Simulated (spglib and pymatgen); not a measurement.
## Pr$_{2}$Fe$_{2}$S$_{2}$O$_{3}$ in I4/mmm

Space group I4/mmm (No. 139); a = 4.0754 Å, b = 4.0754 Å, c = 18.0338 Å, α = 90.00°, β = 90.00°, γ = 90.00°

```json
[
 {"atom": "Pr", "site": "4e", "symmetry": "4mm", "x": "0.0000", "y": "0.0000", "z": "0.3165"},
 {"atom": "Fe", "site": "4c", "symmetry": "mmm.", "x": "0.0000", "y": "0.5000", "z": "0.0000"},
 {"atom": "S", "site": "4e", "symmetry": "4mm", "x": "0.0000", "y": "0.0000", "z": "0.0956"},
 {"atom": "O", "site": "4d", "symmetry": "-4m2", "x": "0.0000", "y": "0.5000", "z": "0.2500"},
 {"atom": "O", "site": "2b", "symmetry": "4/mmm", "x": "0.0000", "y": "0.0000", "z": "0.5000"}
]
```

All O atoms are moved by 0.15 Å along [010], the rest is kept.

Question: What space group results, and how do the sites split?

Answer: Orthorhombic, point group mm2 (order 4, from 16), Pearson symbol oI18. (No energy is implied.) Sites in one of the equivalent settings:

Space group Imm2 (No. 44); a = c = 4.0754 Å, b = 18.0338 Å, α = β = γ = 90.00°

```tsv
atom	site	symmetry	x	y	z
Pr	4d	m..	0.0000	0.3165	0.0000
Fe	2a	mm2	0.0000	0.0000	0.5000
Fe	2b	mm2	0.5000	0.0000	0.0000
S	4d	m..	0.0000	0.0956	0.0000
O	4d	m..	0.0000	0.2500	0.5368
O	2b	mm2	0.0000	0.5000	0.0368
```

Coordinates from mp-1079573 of the Materials Project (computed, not measured). (spglib and pymatgen; tolerance 0.01 Å.)
